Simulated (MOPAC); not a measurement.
MOPAC input (PM7):

```
PM7 FORCE THERMO(298,298) PRECISE LET CHARGE=-1 GEO-OK AUX(PRECISION=9) THREADS=1
CH3Si

C    -1.06429114 1   -0.17080556 1   -0.03189882 1
Si    0.43556243 1    0.04146580 1    0.01375478 1
H    -2.09390769 1   -0.31644724 1   -0.06324094 1
H     1.47867446 1   -0.98462500 1    0.07439754 1
H     1.15500789 1    1.31698744 1    0.00676252 1
```

Task: Which zero-point energy does it print?

Result: 17.23 kcal/mol, from the harmonic wavenumbers of PM7.
